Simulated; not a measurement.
# CaSiSe3 (built on the sites of a database entry of CaSiO3): the cell at rest

Wanted: the relaxed cell of CaSiSe3 (built on the sites of a database entry of CaSiO3).

Main program and level: unnamed code; DFT PBEsol, scalar-relativistic, plane waves, PAW.

Report form: the programs' logs are mostly left out.

The structure was built from a prototype and need not be the compound's stable phase.

## 1. Starting point

It takes space group Pm-3m (No. 221, cubic). The conventional cell has a = 4.064 Å, b = 4.064 Å, c = 4.064 Å, α = 90.00°, β = 90.00°, γ = 90.00°. Nearest to Ca lie 12 Se at 2.87 Å and 8 Si at 3.52 Å. Nearest to Si lie 6 Se at 2.03 Å and 8 Ca at 3.52 Å. Se has 2 Si at 2.03 Å and 4 Ca at 2.87 Å nearest. Farther neighbours and most contacts between anions are not listed.

## 2. A coarse first look

First a cheap look: the gap decides the mesh and the occupations, the pressure tells how far the cell has to move.

The input, input.yaml:

```yaml
crystal:
  lattice:
    - [4.06398, 0.0, 0.0]
    - [0.0, 4.06398, 0.0]
    - [0.0, 0.0, 4.06398]
  atoms:
    - { symbol: Ca, position: [0.5, 0.5, 0.5] }
    - { symbol: Si, position: [0.0, 0.0, 0.0] }
    - { symbol: Se, position: [0.0, 0.5, 0.0] }
    - { symbol: Se, position: [0.0, 0.0, 0.5] }
    - { symbol: Se, position: [0.5, 0.0, 0.0] }
kpoints:
  mp_grid: { grid: [4, 4, 4] }
hamiltonian:
  xc: pbesol
scf:
  occupations: { method: gaussian, width: 0.1 }
output:
  forces: true
  stress: true
  eigenvalues: true
```

Command:

```bash
> dft run input.yaml --threads 8 --pin off --max-ram 14336MiB --backend cpu --events-out ev --progress --plain --runs-dir out
```

Elapsed: 1.2 s, on 8 threads of Intel Xeon 6975P-C (Granite Rapids), shared host; peak memory 0.46 GiB.

This step gave:

- pressure: 103.6 GPa
- volume per atom: 13.42 Å³
- gap on the k-mesh: 0 eV

The coarse mesh shows no gap and a pressure of 103.6 GPa.

## 3. Coarse relaxation

The start is far from rest, so a relaxation with loose tolerances brings it close first.

Edit input.yaml of step 2 so:

```diff
@@ -12,3 +12,3 @@
 kpoints:
-  mp_grid: { grid: [4, 4, 4] }
+  mp_grid: { grid: [6, 6, 6] }
 hamiltonian:
@@ -21 +21,6 @@
   eigenvalues: true
+relax:
+  adjacent_minimum: "off"
+  f_tol: 0.05
+  max_steps: 80
+  cell: { stress_tol: 0.5 }
```

Wall time 4.2 s (8 threads); peak memory 0.64 GiB.

Step by step:

```
step  energy less that of the first step (eV)  largest force component (eV/Å)  pressure (GPa)  volume (Å³)
   1                                   0.0000                          0.0000          103.94        67.12
   2                                  -4.9966                          0.0000           56.19        77.42
   3                                  -7.8343                          0.0000           27.13        88.73
   4                                  -9.1734                          0.0000            9.29       101.09
   5                                  -9.4469                          0.0000           -0.97       112.59
   6                                  -9.4510                          0.0000            0.04       111.25
  7*                                  -9.5637                          0.0000            1.76       111.25
   8                                  -9.5789                          0.0000            0.38       113.58
  9*                                  -9.5791                          0.0000            0.38       113.58
```

Relaxation steps marked * repeat the geometry before them on a plane-wave basis chosen anew for their cell, so energy and pressure can jump there.

Forces are held to the 48 operations that the run works with; a distortion that breaks them can't arise in this run.

```
     cell as run  before  after   change
           a (Å)   4.064  4.843  +19.2 %
           b (Å)   4.064  4.843  +19.2 %
           c (Å)   4.064  4.843  +19.2 %
volume (Å³/atom)   13.42  22.72  +69.2 %
```

Final coordinates:

```xyz
5
Lattice="4.8428 0.0000 0.0000 0.0000 4.8428 0.0000 0.0000 0.0000 4.8428" Properties=species:S:1:pos:R:3 pbc="T T T"
Ca    2.4214    2.4214    2.4214
Si    0.0000    0.0000    0.0000
Se    0.0000    2.4214    0.0000
Se    0.0000    0.0000    2.4214
Se    2.4214    0.0000    0.0000
```

Numbers from this step:

```yaml
pressure: 0.3760 GPa
volume_per_atom: 22.72 Å³
```

In this step the volume went from 13.42 to 22.72 Å³/atom.

## 4. Bringing the structure to rest

The cell and atoms are relaxed, since residual forces and stress would shift the frequencies.

The input, input.yaml:

```yaml
crystal:
  lattice:
    - [4.8428056666, 0.0, 0.0]
    - [0.0, 4.8428056666, 0.0]
    - [0.0, 0.0, 4.8428056666]
  atoms:
    - { symbol: Ca, position: [0.5, 0.5, 0.5] }
    - { symbol: Si, position: [0.0, 0.0, 0.0] }
    - { symbol: Se, position: [0.0, 0.5, 0.0] }
    - { symbol: Se, position: [0.0, 0.0, 0.5] }
    - { symbol: Se, position: [0.5, 0.0, 0.0] }
kpoints:
  mp_grid: { grid: [8, 8, 8] }
hamiltonian:
  xc: pbesol
scf:
  occupations: { method: gaussian, width: 0.1 }
output:
  forces: true
  stress: true
  eigenvalues: true
  write_density: true
  write_potential: true
  elf: true
  volumetric_format: npy
relax:
  adjacent_minimum: "off"
  f_tol: 0.005
  max_steps: 80
  cell: { stress_tol: 0.05 }
```

The job ended after 2.7 s (8 threads; peak memory 0.69 GiB).

The steps of the relaxation:

```
step  energy less that of the first step (eV)  largest force component (eV/Å)  pressure (GPa)  volume (Å³)
   1                                   0.0000                          0.0000            0.25       113.58
   2                                  -0.0003                          0.0000            0.03       113.98
  3*                                  -0.0004                          0.0000            0.03       113.98
```

Relaxation steps marked * repeat the geometry before them on a plane-wave basis chosen anew for their cell, so energy and pressure can jump there.

The run keeps the 48 symmetry operations that it works with, so distortions that break them were not tested.

```
conventional cell, symmetrised  before  after  change
                         a (Å)   4.843  4.849  +0.1 %
                         b (Å)   4.843  4.849  +0.1 %
                         c (Å)   4.843  4.849  +0.1 %
              volume (Å³/atom)   22.72  22.80  +0.4 %
```

The relaxed structure:

```xyz
5
Lattice="4.8485 0.0000 0.0000 0.0000 4.8485 0.0000 0.0000 0.0000 4.8485" Properties=species:S:1:pos:R:3 pbc="T T T"
Ca    2.4243    2.4243    2.4243
Si    0.0000    0.0000    0.0000
Se    0.0000    2.4243    0.0000
Se    0.0000    0.0000    2.4243
Se    2.4243    0.0000    0.0000
```

Numbers from this step:

```
pressure        : 0.03052 GPa
volume per atom : 22.80 Å³
```

Valence density in the ac plane at fractional y = 0.000, with atoms of Si and Se within 0.2 Å of it. It is the smooth field of the valence electrons, not physical close to the nuclei.

Ten steps, logarithmic in the rise over the least value, from '0' (0 e/Å³) to '9' (33 e/Å³), each cell a mean:
```
01112488631110
11111245321111
11100122110011
21100000000011
32100000000123
75210000000136
97310000000258
96310000000248
53210000000124
22100000000012
11100111100011
11111233211111
11112367521111
01112599732110
```
Columns run along a (4.8 Å), rows up along c (4.8 Å). Atoms in or near the plane, at fractional coordinates: Si at (0.00, 0.00), Se at (0.00, 0.50), Se at (0.50, 0.00).

ELF in the ac plane at fractional y = 0.000, with atoms of Si and Se within 0.2 Å of it. It is the smooth field of the valence electrons, not physical close to the nuclei.

Ten even steps from '0' (0.04) to '9' (0.80), each cell a mean:
```
44888853698864
76657998986666
97424899963368
97521478621368
99751133212689
58984100026996
16996100038983
37995100037995
78862011114898
98631256411478
97423699852258
87546899975468
45778876897764
64899731599974
```
Columns run along a (4.8 Å), rows up along c (4.8 Å). Atoms in or near the plane, at fractional coordinates: Si at (0.00, 0.00), Se at (0.00, 0.50), Se at (0.50, 0.00).

Electrostatic potential energy in the ac plane at fractional y = 0.000, with atoms of Si and Se within 0.2 Å of it. With pseudopotentials it is smooth inside the atoms' cores, unlike the true potential.

Ten even steps from '_' (-48 eV) to '@' (13 eV), each cell a mean:
```
__..++%%##**####****%%##--__
--++##%%%%********##%%%%**--
##%%%%@@@@%%####%%@@@@@@%%##
%%%%@@@@@@@@@@@@@@@@@@@@%%%%
****%%@@@@@@@@@@@@@@@@@@##**
##****@@@@@@@@@@@@@@@@%%****
%%##**%%@@@@@@@@@@@@@@##**##
##****%%@@@@@@@@@@@@@@##**##
****##@@@@@@@@@@@@@@@@%%****
##%%@@@@@@@@@@@@@@@@@@@@%%##
%%%%@@@@@@@@%%%%@@@@@@@@%%%%
++**%%@@@@##******%%@@%%##++
__::**%%%%****##****%%%%++..
____++%%##**##%%##**%%##--__
```
Columns run along a (4.8 Å; values clipped at the 3rd and 97th percentile), rows up along c (4.8 Å). Atoms in or near the plane, at fractional coordinates: Si at (0.00, 0.00), Se at (0.00, 0.50), Se at (0.50, 0.00).

In this step the volume went from 22.72 to 22.80 Å³/atom.

## 5. Relaxing to small forces for the phonons

Phonons need a cell at rest on their own settings, so the relaxation is repeated with tight tolerances on forces and stress, using the mesh and the filling of the phonon run that follows.

The input, input.yaml:

```yaml
crystal:
  lattice:
    - [4.8485413902, 0.0, 0.0]
    - [0.0, 4.8485413902, 0.0]
    - [0.0, 0.0, 4.8485413902]
  atoms:
    - { symbol: Ca, position: [0.5, 0.5, 0.5] }
    - { symbol: Si, position: [0.0, 0.0, 0.0] }
    - { symbol: Se, position: [0.0, 0.5, 0.0] }
    - { symbol: Se, position: [0.0, 0.0, 0.5] }
    - { symbol: Se, position: [0.5, 0.0, 0.0] }
kpoints:
  mp_grid: { grid: [8, 8, 8] }
hamiltonian:
  xc: pbesol
scf:
  occupations: { method: methfessel_paxton, width: 0.2 }
output:
  forces: true
  stress: true
  eigenvalues: true
relax:
  adjacent_minimum: "off"
  f_tol: 0.001
  max_steps: 60
  cell: { stress_tol: 0.01 }
```

The job ended after 2.4 s (8 threads; peak memory 0.67 GiB; 16 s of CPU time).

Little changed from the start: no atom moved by 0.005 Å and no cell edge by 0.1 %.

Numbers from this step:

| Property | Result |
| --- | --- |
| pressure | 0.002511 GPa |

The forces vanish by symmetry and the pressure is 0.003 GPa, within the tolerances set. The cell now holds 22.80 Å³/atom.

## 6. Outcome

| Item | Value |
| --- | --- |
| space group after relaxation (within 0.01 Å) | Pm-3m |
| lattice constant a | 4.849 Å |
| lattice constant b | 4.849 Å |
| lattice constant c | 4.849 Å |
| volume per atom | 22.8 Å³ |

What this shows: The forces vanish by symmetry and the pressure is 0.003 GPa, within the tolerances set. The cell now holds 22.80 Å³/atom. The relaxation keeps the symmetry of its start, so it says nothing on stability against lower symmetry. The starting cell was built on a prototype and not taken from a measurement, so the phase need not exist.

[Logs are printed without paths, hosts, clocks, repeated set-up lines and the standing remarks that a program may print on its own settings, such as how far it seeks lower states.]

[Hosts, paths, dates, database ids (printed as entryN), source tags and the programs' standing remarks are cut or masked in the printed files.]
